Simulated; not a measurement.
DFT, PBE, plane waves, the program's default PAW files: Al(100) slab of 4 layers, 1x1, C adatom, atoms displaced (Al4C), unrelaxed, 5 atoms. Basis and mesh were picked for this test and aren't claimed converged.

```yaml
cell: 2.86, 2.86, 27.68 Å; 90, 90, 90°
distance_to_the_nearest_atom: 2.05 to 2.81 Å
task: single point
k mesh: 8×8×1
hamiltonian.xc: pbe
kind_of_files: paw
scf.occupations.method: gaussian
scf.occupations.width: 0.1 eV
scf.initial_density.chi_scale: 0.1
output.forces: true
binding of workers (--pin): off
k-point pools (--kpoint-pools): 1
memory maximum (--max-ram): 8GiB
accuracy: medium (default)
basis.precision: auto (default)
basis.xc_grid: 2 (default)
scf.eigensolver.kind: auto (default)
scf.convergence.dr2_threshold: 1e-07 (default)
scf.lower_state_search: light (default)
k-points after symmetry: 34
bands_at_the_start: 13
electrons: 16
plane waves at Γ: 4449
cutoff (eV): 420
FFT grid: 20×20×192
symmetry_operations: 1
```

Settings of this run: scf.mixing.algorithm = broyden, scf.mixing.preconditioner = none, scf.algorithm = auto; 4 threads.

```
iteration  dr2 (eV)     Hψ
---------  --------  -----
1            7.86e2   5348
2            5.09e3  12021
3            1.94e3   7870
4            1.55e3   3784
5            1.11e3   2514
6            1.20e3   1186
7            1.62e3   7664
8            1.30e3   1849
9            9.00e2   2041
10           1.78e2   2768
11           9.64e0   2616
12           2.01e1   1043
13           7.47e0   1004
14           2.09e1    926
15           7.12e0   1315
16           6.47e0    671
17           4.16e0    683
18           3.00e0   1167
19          5.23e-1   1012
20          4.72e-1    704
21          1.94e-2    444
22          5.28e-4    654
23          5.38e-5    796
24          4.73e-5    707
25          1.17e-6    430
26          1.27e-6    820
27          2.02e-8   5176
```

It converged after 27 SCF iterations.

### Question
Which change of one setting makes this cycle converge in far fewer steps?

### Answer
Several could match; the one computed here: scf.mixing.preconditioner = auto (default) (14 SCF iterations), all else kept. The other changes of this size gave: scf.mixing.algorithm = auto (default) (22); scf.mixing.preconditioner = kerker (42). With more settings changed, the fewest of all runs of this system: scf.mixing.algorithm = auto (default), scf.mixing.preconditioner = auto (default), scf.mixing.ndim = 4 (11). In that run the program took: scf.mixing.preconditioner LDOS, scf.eigensolver.kind band_cg, --slots 4. The change moves the result by: energy under 0.001 meV/atom, forces (largest component) 0.083 meV/Å. Counts are of single runs.

Keys are those of the program.
